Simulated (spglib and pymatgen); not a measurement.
## Eu3Ag2: a form to analyse

Eu₃Ag₂: tetragonal, a = 8.4347 Å, b = 8.4347 Å, c = 4.3545 Å, α = 90.00°, β = 90.00°, γ = 90.00°.

Task: Give the spacings of the planes (1 3 -2) and (102) and the angle between them.

Result: d(1 3 -2) = 1.687 Å, d(102) = 2.108 Å, angle between normals 134.4°; both lie in the zone [6 -4 -3].

Task: Give the spacings of the planes (3 -2 0) and (3 -1 1) and the angle between them.

Result: d(3 -2 0) = 2.339 Å, d(3 -1 1) = 2.274 Å, angle between normals 34.6°; both lie in the zone [-2 -3 3].

Task: Compute d for (331) and (301) and their interplanar angle.

Result: d(331) = 1.809 Å, d(301) = 2.362 Å, angle between normals 40.0°; both lie in the zone [1 0 -3].

The structure is the DFT-relaxed one (GGA, GGA+U or r2SCAN) of Materials Project entry mp-621667. Worked out with spglib and pymatgen to 0.01 Å.
